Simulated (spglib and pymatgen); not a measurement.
## Na2(TaSe2)3: one structure

The cell below is in an arbitrary setting: basis, origin, orientation and order of atoms are not standard.

```yaml
crystal:
  lattice:
    - [-3.03485, -5.25651, 0.00000]
    - [3.03485, 1.75217, 15.21377]
    - [-3.03485, -1.75217, 30.42755]
  atoms:
    - { symbol: Na, position: [0.30428, 0.69845, 0.88030] }
    - { symbol: Na, position: [0.30428, 0.36513, 0.54698] }
    - { symbol: Na, position: [0.30428, 0.19860, 0.38045] }
    - { symbol: Na, position: [0.30428, 0.86528, 0.04713] }
    - { symbol: Se, position: [0.97210, 0.41470, 0.59324] }
    - { symbol: Se, position: [0.96879, 0.14904, 0.33420] }
    - { symbol: Se, position: [0.97195, 0.07906, 0.26106] }
    - { symbol: Se, position: [0.96726, 0.24211, 0.42952] }
    - { symbol: Se, position: [0.97282, 0.32163, 0.49792] }
    - { symbol: Se, position: [0.97282, 0.57919, 0.76098] }
    - { symbol: Se, position: [0.97195, 0.82002, 0.99871] }
    - { symbol: Se, position: [0.96879, 0.74372, 0.92873] }
    - { symbol: Se, position: [0.97210, 0.48468, 0.66638] }
    - { symbol: Se, position: [0.97276, 0.98455, 0.16646] }
    - { symbol: Se, position: [0.96726, 0.64759, 0.83494] }
    - { symbol: Se, position: [0.97276, 0.91615, 0.09250] }
    - { symbol: Ta, position: [0.63771, 0.78187, 0.96372] }
    - { symbol: Ta, position: [0.30428, 0.94853, 0.13038] }
    - { symbol: Ta, position: [0.63771, 0.44873, 0.63029] }
    - { symbol: Ta, position: [0.30428, 0.61521, 0.79706] }
    - { symbol: Ta, position: [0.63742, 0.11501, 0.29715] }
    - { symbol: Ta, position: [0.30428, 0.28187, 0.46372] }
```

Q: What is the symmetry of this crystal? Give space group, standard cell and sites.

A: Trigonal, point group 32, Pearson symbol hR22; the primitive cell holds 22 atoms. Sites, in one of the equivalent choices of origin:

Space group R32, hexagonal axes (No. 155); a = 6.0697 Å, b = 6.0697 Å, c = 45.6413 Å, α = 90.00°, β = 90.00°, γ = 120.00°

```
atom  site  symmetry       x       y       z
----  ----  --------  ------  ------  ------
Na      6c        3.  0.0000  0.0000  0.4167
Na      6c        3.  0.0000  0.0000  0.0834
Ta      6c        3.  0.0000  0.0000  0.1667
Ta      3b        32  0.0000  0.0000  0.5000
Ta      9d        .2  0.0000  0.3334  0.0000
Se     18f         1  0.3315  0.3315  0.2027
Se     18f         1  0.3344  0.3334  0.0360
```

Coordinates from mp-1221424 of the Materials Project (computed, not measured). By spglib and pymatgen, symprec 0.01 Å.
